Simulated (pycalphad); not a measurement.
Computed with pycalphad from the COST 507 light-alloy database (1999), at 1 atm. The data set is of 1999 and partly superseded.

Problem. How does the equilibrium phase assembly of Mg-7.12Zn (at.%) change on cooling from 1050 K to 350 K?

Solution. 
```
T (K)    phases above  phases below
-------  ------------  ------------
864.0          liquid  hcp + liquid
614.2    hcp + liquid  hcp + MG7ZN3
594 ± 6  hcp + MG7ZN3    hcp + MGZN
```
Changes were sought between steps of 25 K, so a narrower field can be missed.

Database names, with the compositions (at.%) that they take in these runs: MG7ZN3: Mg 72 Zn 28; MGZN: Zn 52 Mg 48.
